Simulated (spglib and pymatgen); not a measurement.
Simulated powder pattern, Cu Kα, λ = 1.54184 Å (kinematic, ideal powder, no thermal factors, no anomalous dispersion; the 14 strongest lines at most, above 1 %, up to 2θ = 90°):

```
2θ (°)  I/Imax (%)
------  ----------
25.10           20
28.52           19
30.69           32
31.21           35
36.94          100
37.38           99
38.35           20
39.29           29
42.56           23
43.20           22
43.36           24
43.60           38
62.38           19
66.84           28
```

Question: To which candidate does the pattern belong?
A. Hf2Si4Mo3, Pnma (No. 62), a = 6.5458 Å, b = 12.5210 Å, c = 6.7376 Å, α = β = γ = 90.00°
B. Hf4AlSi, I422 (No. 97), a = b = 6.6591 Å, c = 5.2147 Å, α = β = γ = 90.00°
C. AlSiMo, P3₂12 (No. 153), a = b = 4.7292 Å, c = 6.5774 Å, α = β = 90.00°, γ = 120.00°
D. Ti2Si6Mo, C222 (No. 21), a = 4.6866 Å, b = 8.1235 Å, c = 6.4861 Å, α = β = γ = 90.00°

Answer: A, Hf2Si4Mo3, Pnma (No. 62), a = 6.5458 Å, b = 12.5210 Å, c = 6.7376 Å, α = β = γ = 90.00°

Other candidates: Ti2Si6Mo, DFT-relaxed, Materials Project mp-1217079; AlSiMo, DFT-relaxed, Materials Project mp-1228015; Hf4AlSi, DFT-relaxed, Materials Project mp-1224329.

Coordinates from mp-1212445 of the Materials Project (computed, not measured). Worked out with spglib and pymatgen to 0.01 Å.
